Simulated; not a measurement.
Isomers of CH6AlNO, B3LYP-D3(BJ)/def2-TZVP minima from an xTB search, which can miss the lowest.
Isomer 1, SMILES [CH3][Al]([NH2])[OH] (charge 0, multiplicity 1):
| atom | x (Å) | y (Å) | z (Å) |
|---|---|---|---|
| C | -1.4076 | -0.8680 | 0.1108 |
| Al | 0.0859 | 0.3741 | 0.0288 |
| N | 1.7422 | -0.1786 | -0.2869 |
| O | -0.2347 | 2.0304 | 0.2734 |
| H | -2.1964 | -0.5808 | -0.5890 |
| H | -1.1079 | -1.8916 | -0.1241 |
| H | -1.8577 | -0.8736 | 1.1070 |
| H | 2.5641 | 0.4020 | -0.3402 |
| H | 1.9930 | -1.1430 | -0.4394 |
| H | 0.4190 | 2.7292 | 0.2595 |
Isomer 2, SMILES C[NH][AlH][OH] (charge 0, multiplicity 1):
```xyz
10

C     -1.6521    -0.2834    -0.1683
N     -0.2546    -0.5552     0.1338
Al     1.1168     0.5490     0.0022
O      2.6412    -0.0746     0.4339
H     -2.0384    -0.9289    -0.9648
H     -2.2987    -0.4093     0.7070
H     -1.7647     0.7487    -0.5066
H     -0.1099    -1.5026     0.4518
H      0.9057     2.0275    -0.4922
H      3.4546     0.4288     0.4033
```

Cores are frozen in the correlated methods. MP2 and its Hartree–Fock in cc-pV(Q+d)Z are density fitted.

The values were computed with an electronic-structure code.

The energy of isomer 2 above isomer 1 is E(isomer 2) − E(isomer 1). Total energies (hartree):

| level | isomer 2 | isomer 1 |
|---|---|---|
| HF/cc-pV(T+d)Z | -412.7544649 | -412.7837026 |
| MP2/cc-pV(T+d)Z | -413.4703339 | -413.5043340 |
| HF/cc-pV(Q+d)Z | -412.7712840 | -412.8006923 |
| MP2/cc-pV(Q+d)Z | -413.5382087 | -413.5731443 |
| CCSD(T)/cc-pV(T+d)Z | -413.5263041 | -413.5587979 |

**Question.** Work out the energy of isomer 2 above isomer 1 at the basis-set limit: extrapolate the MP2 correlation part as X⁻³, take Hartree–Fock from the larger set, and add the CCSD(T) − MP2 difference of cc-pV(T+d)Z.

**Answer.** 
1. Differences (1 hartree = 627.509 kcal/mol): HF/cc-pV(T+d)Z 18.347; MP2/cc-pV(T+d)Z 21.335; HF/cc-pV(Q+d)Z 18.454; MP2/cc-pV(Q+d)Z 21.922; CCSD(T)/cc-pV(T+d)Z 20.390.
2. Correlation parts, MP2 less HF: 2.988 in cc-pV(T+d)Z (X = 3), 3.468 in cc-pV(Q+d)Z (X = 4).
3. Limit (4³·(3.468) − 3³·(2.988))/(4³ − 3³) = 3.819; with HF/cc-pV(Q+d)Z it gives 22.273.
4. CCSD(T) less MP2 in cc-pV(T+d)Z: -0.945.
Result: 21.33 kcal/mol, against 21.34 at MP2/cc-pV(T+d)Z. It is an estimate of this method's limit, not of the exact value.
